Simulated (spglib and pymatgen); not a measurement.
**VCdO3: a form to analyse**

This cell was written in a non-standard basis with a shifted origin.

```yaml
crystal:
  lattice:
    - [2.34632, -10.46179, -0.61108]
    - [0.22964, -3.00124, 4.48720]
    - [-3.54505, -3.38115, -2.08004]
  atoms:
    - { symbol: Cd, position: [0.84037, 0.08330, 0.01082] }
    - { symbol: Cd, position: [0.34037, 0.15312, 0.01082] }
    - { symbol: Cd, position: [0.34037, 0.65312, 0.52856] }
    - { symbol: Cd, position: [0.84037, 0.58330, 0.52856] }
    - { symbol: O, position: [0.13469, 0.61279, 0.93206] }
    - { symbol: O, position: [0.54605, 0.70143, 0.60732] }
    - { symbol: O, position: [0.04605, 0.12363, 0.60732] }
    - { symbol: O, position: [0.84037, 0.13922, 0.43271] }
    - { symbol: O, position: [0.84037, 0.63922, 0.10667] }
    - { symbol: O, position: [0.54605, 0.20143, 0.52070] }
    - { symbol: O, position: [0.04605, 0.62363, 0.52070] }
    - { symbol: O, position: [0.13469, 0.11279, 0.01868] }
    - { symbol: O, position: [0.34037, 0.09720, 0.43271] }
    - { symbol: O, position: [0.63469, 0.03499, 0.93206] }
    - { symbol: O, position: [0.63469, 0.53499, 0.01868] }
    - { symbol: O, position: [0.34037, 0.59720, 0.10667] }
    - { symbol: V, position: [0.09037, 0.86821, 0.26969] }
    - { symbol: V, position: [0.59037, 0.36821, 0.76969] }
    - { symbol: V, position: [0.09037, 0.36821, 0.76969] }
    - { symbol: V, position: [0.59037, 0.86821, 0.26969] }
```

**Question.** Determine the space group and list the independent atoms.

**Answer.** Orthorhombic, point group mmm, Pearson symbol oP20; the primitive cell holds 20 atoms. Sites, in one of the equivalent choices of origin:

Space group Pnma (No. 62); a = 5.403 Å, b = 7.603 Å, c = 5.322 Å, α = 90.00°, β = 90.00°, γ = 90.00°

```json
[
 {"atom": "V", "site": "4b", "symmetry": "-1", "x": "0.0000", "y": "0.0000", "z": "0.5000"},
 {"atom": "Cd", "site": "4c", "symmetry": ".m.", "x": "0.0349", "y": "0.2500", "z": "0.9911"},
 {"atom": "O", "site": "8d", "symmetry": "1", "x": "0.2111", "y": "0.5443", "z": "0.2067"},
 {"atom": "O", "site": "4c", "symmetry": ".m.", "x": "0.4790", "y": "0.2500", "z": "0.0870"}
]
```

Coordinates from mp-22649 of the Materials Project (computed, not measured). (spglib and pymatgen; tolerance 0.01 Å.)
